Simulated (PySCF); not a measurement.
Gas-phase reaction: Si2O(OH)6 + 4 SiH2 ⇌ 2 (H2SiO)3 + H2O

Energies from PySCF, thermal terms from the rigid-rotor harmonic-oscillator model, ideal gas at 1 bar. † marks an energy on the PBE0/def2-TZVP geometry and frequencies; other levels use their own. MP2 and CCSD(T) freeze the core. 6-31G* has spherical d functions here. All species are closed-shell singlets. B3LYP is the form with VWN-RPA correlation. No R ln 2 is added for the mirror-image form of Si2O(OH)6. Si2O(OH)6, (H2SiO)3: computed as isolated molecules; such fragments, hydroxides, amides, oligomers or adducts are transient or little studied in the gas. MP2 isn't extrapolated to the basis-set limit; its ΔH°(298 K) is -1231.6 kJ in def2-SVP and -1309.7 kJ in def2-TZVPP. CCSD(T) isn't extrapolated to the basis-set limit. The harmonic model lacks anharmonicity and excited electronic states, which grow with temperature; levels with a mode under 35 cm⁻¹ are left out. Internal rotation in Si2O(OH)6 is treated as a harmonic vibration of one conformer, which makes the entropy rough. Soft modes under 120 cm⁻¹ make the harmonic entropy rough for (H2SiO)3.

| level | ΔE electronic, kJ | ΔH°(298 K), kJ | ΔS°(298 K), J/K | ΔG°(600 K), kJ |
|---|---|---|---|---|
| B3LYP/def2-TZVP† | -1234 | -1209 | -390 | -971 |
| CCSD(T)/def2-SVP† | -1168 | -1142 | -390 | -904 |
| HF/6-31G* | -1243 | -1210 | -398 | -967 |
| MP2/def2-SVP† | -1257 | -1232 | -390 | -993 |
| MP2/def2-TZVPP† | -1335 | -1310 | -390 | -1072 |
| PBE/def2-TZVP† | -1215 | -1189 | -390 | -951 |
| PBE0/def2-SVP† | -1205 | -1179 | -390 | -941 |
| r2SCAN/def2-TZVP† | -1336 | -1311 | -390 | -1073 |
| ωB97M-V/def2-TZVP† | -1255 | -1229 | -390 | -991 |
| ωB97X-V/def2-TZVP† | -1318 | -1292 | -390 | -1054 |
ΔH° is lowest at r2SCAN/def2-TZVP† and highest at CCSD(T)/def2-SVP†. No reference value is set beside these.
